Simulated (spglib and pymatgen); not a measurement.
Ba6Ga5N: one structure

Here is the system:

```xyz
24
Lattice="3.9809 2.2984 14.0198 -3.9809 2.2984 14.0198 0.0000 -4.5968 14.0198" Properties=species:S:1:pos:R:3 pbc="T T T"
Ba    -0.4901     2.2472    22.5515
Ba     0.4901    -2.2472    19.5079
Ba    -1.7011    -1.5481    22.5515
Ba     1.7011     1.5481    19.5079
Ba     2.1912    -0.6992    22.5515
Ba    -2.1912     0.6992    19.5079
Ba    -1.7897    -1.5992    26.5178
Ba     1.7897     1.5992    15.5416
Ba    -0.4901     2.3496    26.5178
Ba     0.4901    -2.3496    15.5416
Ba     2.2798    -0.7503    26.5178
Ba    -2.2798     0.7503    15.5416
Ga     1.5852     0.0000    31.5446
Ga    -1.5852     0.0000    10.5149
Ga    -0.7926     1.3728    31.5446
Ga     0.7926    -1.3728    10.5149
Ga    -0.7926    -1.3728    31.5446
Ga     0.7926     1.3728    10.5149
Ga     0.0000     0.0000    33.7138
Ga     0.0000     0.0000     8.3456
Ga     0.0000     0.0000    29.3753
Ga     0.0000     0.0000    12.6841
N      0.0000     0.0000    21.0297
N      3.9809    -2.2984    28.0396
```

### Question
Determine the space group and list the independent atoms.

### Answer
Trigonal, point group -3m, Pearson symbol hR24; the primitive cell holds 24 atoms. Sites, in one of the equivalent choices of origin:

Space group R-3c, hexagonal axes (No. 167); a = b = 7.9618 Å, c = 42.0594 Å, α = β = 90.00°, γ = 120.00°

| atom | site | symmetry | x | y | z |
|---|---|---|---|---|---|
| Ba | 36f | 1 | 0.1014 | 0.3259 | 0.0362 |
| Ga | 18e | .2 | 0.1991 | 0.1991 | 0.7500 |
| Ga | 12c | 3. | 0.0000 | 0.0000 | 0.1984 |
| N | 6b | -3. | 0.0000 | 0.0000 | 0.0000 |

The structure is the DFT-relaxed one (GGA, GGA+U or r2SCAN) of Materials Project entry mp-16859. (spglib and pymatgen; tolerance 0.01 Å.)
